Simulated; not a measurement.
System: C₂H₂Cl₂, net charge 0, singlet state. 
Coordinates optimised at B3LYP-D3(BJ)/def2-TZVP:
```xyz
6

C     -1.7321    -0.0381     0.2072
C     -0.4194    -0.0092     0.0502
Cl     0.5580    -1.4386     0.0439
Cl     0.4690     1.4611    -0.1668
H     -2.3035     0.8781     0.2047
H     -2.2465    -0.9781     0.3396
```
Charge 0, spin multiplicity 1.

Basis-set convergence of Hartree-Fock and CCSD(T) correlation energies (hartree) with the program. Correlated levels leave the core frozen unless marked. Spin-orbit coupling is left out. Non-relativistic.

The Hartree-Fock reference is unstable (checked in the largest basis), which strains HF and MP2. 

```json
[
 {"basis": "cc-pV(D+d)Z", "functions": "84", "E(HF)": "-995.88004", "E(corr, CCSD(T))": "-0.60407"},
 {"basis": "cc-pV(T+d)Z", "functions": "166", "E(HF)": "-995.93250", "E(corr, CCSD(T))": "-0.77652"},
 {"basis": "cc-pV(Q+d)Z", "functions": "298", "E(HF)": "-995.94473", "E(corr, CCSD(T))": "-0.83373"}
]
```

Extrapolating the two largest sets (X = 3 and 4) as X^-3: E(corr) = (64·(-0.83373) - 27·(-0.77652))/37 = -0.8755 Eh, an estimate of the basis-set limit. The largest set recovers 95.2 % of it, the smallest 69.0 %.
